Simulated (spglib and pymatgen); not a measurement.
This cell was written in a non-standard basis with a shifted origin.

```xyz
14
Lattice="1.3471 -0.2034 8.8979 -4.3354 3.1519 -3.8249 -10.8785 3.0201 -4.5537" Properties=species:S:1:pos:R:3 pbc="T T T"
C    -10.3014     3.3704     2.0445
C     -3.0376     0.9359     0.5653
C     -7.3201     3.4483     0.1765
C    -10.5971     3.1705    -2.4548
C     -8.3559     3.8650    -4.1967
C    -10.3544     4.0098    -1.3916
C     -2.7419     1.1357     5.0646
C     -9.3186     3.5932     2.9816
Dy    -5.0030     1.9434     4.3091
Dy   -12.6588     4.8404    -2.1538
Dy    -8.3360     2.3628    -1.6993
Dy    -5.0157     2.6178     0.9387
Fe    -4.6234     1.4998    -2.0056
Fe   -10.0627     3.0098    -4.2825
```

Reduce this cell to its standard setting and name the space group.

Orthorhombic, point group mmm, Pearson symbol oI28; the primitive cell holds 14 atoms. Sites, in one of the equivalent choices of origin:

Space group Ibam (No. 72); a = 7.4691 Å, b = 9.6131 Å, c = 5.0241 Å, α = 90.00°, β = 90.00°, γ = 90.00°

```
atom  site  symmetry       x       y       z
----  ----  --------  ------  ------  ------
Dy      8j       ..m  0.3429  0.1447  0.0000
Fe      4a       222  0.0000  0.0000  0.2500
C       8j       ..m  0.1627  0.3718  0.0000
C       8j       ..m  0.1649  0.0776  0.5000
```

Structure: Materials Project mp-1104250, relaxed with DFT. (spglib and pymatgen; tolerance 0.01 Å.)
